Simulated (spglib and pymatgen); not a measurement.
Yb(Al2Mo)2: a form to analyse

An unreduced description of a crystal follows.

```yaml
crystal:
  lattice:
    - [-3.38518, -3.38518, 2.67066]
    - [3.38518, -10.15552, 2.67066]
    - [3.38518, -3.38518, 2.67066]
  atoms:
    - { symbol: Al, position: [0.60189, 0.28632, 0.81286] }
    - { symbol: Al, position: [0.99303, 0.28632, 0.42172] }
    - { symbol: Al, position: [0.99303, 0.89518, 0.81286] }
    - { symbol: Al, position: [0.60189, 0.89518, 0.20400] }
    - { symbol: Mo, position: [0.04746, 0.34075, 0.81286] }
    - { symbol: Mo, position: [0.54746, 0.84075, 0.81286] }
    - { symbol: Yb, position: [0.29746, 0.59075, 0.81286] }
```

Task: What is the symmetry of this crystal? Give space group, standard cell and sites.

Result: Tetragonal, point group 4/mmm, Pearson symbol tI14; the primitive cell holds 7 atoms. Sites, in one of the equivalent choices of origin:

Space group I4/mmm (No. 139); a = b = 6.770 Å, c = 5.341 Å, α = β = γ = 90.00°

```tsv
atom	site	symmetry	x	y	z
Yb	2a	4/mmm	0.0000	0.0000	0.0000
Al	8h	m.2m	0.3044	0.3044	0.0000
Mo	4d	-4m2	0.0000	0.5000	0.2500
```

Coordinates from mp-4410 of the Materials Project (computed, not measured). Worked out with spglib and pymatgen to 0.01 Å.
